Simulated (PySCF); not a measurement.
Gas-phase reaction: TiF4 + 2 Br2 ⇌ TiBr4 + 2 F2

Computed with PySCF and rigid-rotor harmonic-oscillator thermochemistry at 1 bar. † marks an energy on the PBE0/def2-TZVP geometry and frequencies; other levels use their own. MP2 and CCSD(T) freeze the core. All species are closed-shell singlets. Br: all electrons, no relativistic terms. MP2 isn't extrapolated to the basis-set limit; its ΔH°(298 K) is 918.2 kJ in def2-SVP and 914.6 kJ in def2-TZVPP. CCSD(T) isn't extrapolated to the basis-set limit. The harmonic model lacks anharmonicity and excited electronic states, which grow with temperature; levels with a mode under 35 cm⁻¹ are left out. Soft modes under 120 cm⁻¹ make the harmonic entropy rough for TiBr4. Warning, large T1 diagnostic: TiF4 (CCSD(T)/def2-SVP†).

| level | ΔE electronic, kJ | ΔH°(298 K), kJ | ΔS°(298 K), J/K | ΔG°(2000 K), kJ |
|---|---|---|---|---|
| CCSD(T)/def2-SVP† | 919 | 918 | 7 | 900 |
| HF/def2-TZVP† | 1072 | 1071 | 7 | 1054 |
| M06-2X/def2-TZVP† | 975 | 974 | 7 | 956 |
| MP2/def2-TZVPP† | 916 | 915 | 7 | 897 |
| PBE0/def2-SVP† | 954 | 953 | 7 | 935 |
| PBE0/def2-TZVP | 961 | 960 | 7 | 942 |
| r2SCAN/def2-TZVP† | 945 | 944 | 7 | 926 |
| LDA/def2-TZVP† | 950 | 949 | 7 | 932 |
ΔH° is lowest at MP2/def2-TZVPP† and highest at HF/def2-TZVP†. No reference value is set beside these.
